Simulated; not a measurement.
Spin states of [Al(Me)3(OH2)]+, started from a rough parent molecule geometry. Each multiplicity (2, 4) was relaxed separately from this start (or a copy with other small noise):

```xyz
16

Al     0.1405    -0.1235    -0.1146
C      1.0913     1.4284    -0.9634
H      1.8168     0.9820    -1.6909
H      1.7298     1.9513    -0.2312
H      0.4844     2.1495    -1.5074
C      1.0521    -1.1067     1.3269
H      1.4182    -0.5181     2.2012
H      1.9629    -1.6102     0.9172
H      0.5191    -1.9158     1.7792
C     -1.3160    -1.0506    -1.1528
H     -1.9638    -0.3958    -1.7324
H     -2.0349    -1.6279    -0.5125
H     -0.8896    -1.7624    -1.8495
O     -1.0930     0.9171     1.0437
H     -2.0682     0.9756     0.9340
H     -0.8496     1.7071     1.5526
```

Charge 1. Energies are electronic, without zero-point terms. Only these multiplicities were tried. The multiplicity alone is fixed; the spatial state is the one that the search reached.

Results with PBE0/def2-TZVP (unrestricted):

```tsv
state	ΔE (kcal/mol)	<S²>	point group	bonding	Hessian
doublet	0.0	0.75	Cs	same bonds, four-coordinate with largest angles of 140° and 104°	minimum
quartet	78.4	3.76	Cs	complex of C2H8AlO + CH3 (closest contact C···H 1.9 Å, total charge +1)	minimum of the loosely bound pieces
```

- doublet: distances Al1–C2 2.320 Å, Al1–C6 1.936 Å, Al1–C10 1.936 Å, Al1–O14 1.931 Å; angles at Al1 100, 101, 101, 104, 104, 140°.
- quartet: distances Al1–C2 2.095 Å, Al1–C6 2.097 Å, Al1–O14 1.922 Å; angles at Al1 89, 103, 103°.

quartet: On the way the run lingered on a plateau 6.36 kcal/mol above its end.
quartet: Which piece holds the charge and spin is not read from the run.
quartet: Distances between the pieces and their soft modes are only loosely converged.
